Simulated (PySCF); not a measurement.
Gas-phase reaction: 3 GaCl + 5 C3H6 (propylene) → 3 Ga(CH3)2Cl + 3 C3H4 (cyclic)

Computed with PySCF and rigid-rotor harmonic-oscillator thermochemistry at 1 bar. † marks an energy on the PBE0/def2-TZVP geometry and frequencies; other levels use their own. All species are closed-shell singlets. B3LYP is the form with VWN-RPA correlation. Ga: all electrons, no relativistic terms. Ga(CH3)2Cl: computed as isolated molecules; such fragments, hydroxides, amides, oligomers or adducts are transient or little studied in the gas.

PBE/def2-SVP gives ΔH°(298 K) = 396 kJ.

Problem. What do PBE0/def2-SVP†, B3LYP/def2-TZVP†, PBE/def2-TZVP† give?

Solution. PBE0/def2-SVP†: 362 kJ; B3LYP/def2-TZVP†: 497 kJ; PBE/def2-TZVP†: 400 kJ. For scale, ΔH°(298 K) is 396 kJ at this level, 391 kJ at ωB97M-V/def2-TZVP†, and runs from 277 to 534 kJ over the 18 levels computed († marks an energy on the PBE0/def2-TZVP geometry).
